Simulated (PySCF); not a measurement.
Gas-phase reaction: 2 AlH + 5 N2H2 = 2 AlH3.NH3 + 4 N2

Energies from PySCF (xtb for GFN2), thermal terms from the rigid-rotor harmonic-oscillator model, ideal gas at 1 bar. † marks an energy on the PBE0/def2-TZVP geometry and frequencies; other levels use their own. CCSD(T) freezes the core. All species are closed-shell singlets. Adducts (AlH3.NH3) have no counterpoise correction, and HF, PBE, BLYP, B3LYP and PBE0 lack dispersion. AlH3.NH3: computed as isolated molecules; such fragments, hydroxides, amides, oligomers or adducts are transient or little studied in the gas. CCSD(T) isn't extrapolated to the basis-set limit; its ΔH°(298 K) is -1598.4 kJ in def2-SVP and -1570.4 kJ in def2-TZVPP. The harmonic model lacks anharmonicity and excited electronic states, which grow with temperature; levels with a mode under 35 cm⁻¹ are left out.

```json
[
 {"level": "BLYP/def2-TZVP†", "ΔE electronic, kJ": "-1417", "ΔH°(298 K), kJ": "-1445", "ΔS°(298 K), J/K": "-160", "ΔG°(600 K), kJ": "-1355"},
 {"level": "CCSD(T)/def2-TZVPP†", "ΔE electronic, kJ": "-1542", "ΔH°(298 K), kJ": "-1570", "ΔS°(298 K), J/K": "-160", "ΔG°(600 K), kJ": "-1480"},
 {"level": "GFN2-xTB", "ΔE electronic, kJ": "-1093", "ΔH°(298 K), kJ": "-1122", "ΔS°(298 K), J/K": "-138", "ΔG°(600 K), kJ": "-1046"},
 {"level": "HF/def2-TZVP†", "ΔE electronic, kJ": "-1658", "ΔH°(298 K), kJ": "-1686", "ΔS°(298 K), J/K": "-160", "ΔG°(600 K), kJ": "-1596"},
 {"level": "M06-2X/def2-TZVP†", "ΔE electronic, kJ": "-1520", "ΔH°(298 K), kJ": "-1548", "ΔS°(298 K), J/K": "-160", "ΔG°(600 K), kJ": "-1457"},
 {"level": "PBE/def2-SVP", "ΔE electronic, kJ": "-1411", "ΔH°(298 K), kJ": "-1432", "ΔS°(298 K), J/K": "-159", "ΔG°(600 K), kJ": "-1342"},
 {"level": "PBE0/def2-TZVP", "ΔE electronic, kJ": "-1451", "ΔH°(298 K), kJ": "-1479", "ΔS°(298 K), J/K": "-160", "ΔG°(600 K), kJ": "-1389"},
 {"level": "r2SCAN/def2-TZVP†", "ΔE electronic, kJ": "-1525", "ΔH°(298 K), kJ": "-1553", "ΔS°(298 K), J/K": "-160", "ΔG°(600 K), kJ": "-1462"},
 {"level": "ωB97M-V/def2-TZVP†", "ΔE electronic, kJ": "-1507", "ΔH°(298 K), kJ": "-1535", "ΔS°(298 K), J/K": "-160", "ΔG°(600 K), kJ": "-1445"}
]
```
ΔH° is lowest at HF/def2-TZVP† and highest at GFN2-xTB. No reference value is set beside these.
